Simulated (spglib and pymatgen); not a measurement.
Space group P-1 (No. 2); a = 7.259 Å, b = 7.602 Å, c = 7.690 Å, α = 107.81°, β = 103.63°, γ = 91.73°

```tsv
atom	site	symmetry	x	y	z
Cs	2i	1	0.2428	0.6595	0.4486
Cs	2i	1	0.3121	0.2119	0.8610
Hg	2i	1	0.1889	0.1046	0.2871
Hg	2i	1	0.8649	0.2473	0.0537
```

Question: Decompose the zone-centre vibrations into irreducible representations and say which are IR or Raman active.

Answer: Point group -1, 8 atoms in the primitive cell, 24 modes. Γ = 12Ag + 12Au. Acoustic: 3Au. IR active: 9Au. Raman active: 12Ag. Silent: none. (Labels as in phonopy's character tables, standard setting.)

The structure is the DFT-relaxed one (GGA, GGA+U or r2SCAN) of Materials Project entry mp-1080797. Analysis: spglib and pymatgen, 0.01 Å.
